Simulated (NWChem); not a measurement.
System: C2H3ClO2Si; SMILES Cl[SiH]1OC(O1)=C

NWChem input:

```
start job
memory heap 200 mb stack 900 mb global 1100 mb
geometry units angstroms noautosym nocenter noautoz
  C     -0.614111     2.774260     0.000000
  C     -0.126746     1.540802     0.000000
  O      0.189240     0.752174    -1.087099
  Si     0.672594    -0.450482     0.000000
  Cl    -0.459732    -2.136769     0.000000
  O      0.189240     0.752174     1.087099
  H     -0.812621     3.273510    -0.946633
  H     -0.812621     3.273510     0.946633
  H      2.096019    -0.827332     0.000000
end
basis spherical
  * library 6-311g**
end
dft
  xc b3lyp
  iterations 150
end
property
  shielding 7 1 2 3 4 5 7 9
  efieldgrad
end
task dft property
```

Coordinates come from a PBE0/def2-SVP optimisation.

GIAO values for the isolated, static molecule; σ is the absolute isotropic shielding, δ = σ(reference) − σ with the isolated reference molecule computed at the same levels (13C: tetramethylsilane, 1H: tetramethylsilane, 17O: water, 29Si: tetramethylsilane).

Atoms are numbered as in the input.

Question: What results follow from this input? (B3LYP/6-311G** (spherical d), GIAO.) Quantities: δ C1 (ppm); δ C2 (ppm); δ O3 (ppm); δ Si4 (ppm); σ Cl5 (ppm); δ H7 (ppm); δ H9 (ppm).

Answer: 
- δ C1 (ppm) = 64.3
- δ C2 (ppm) = 172.5
- δ O3 (ppm) = 204.0
- δ Si4 (ppm) = 7.7
- σ Cl5 (ppm) = 803.2
- δ H7 (ppm) = 3.63
- δ H9 (ppm) = 5.94
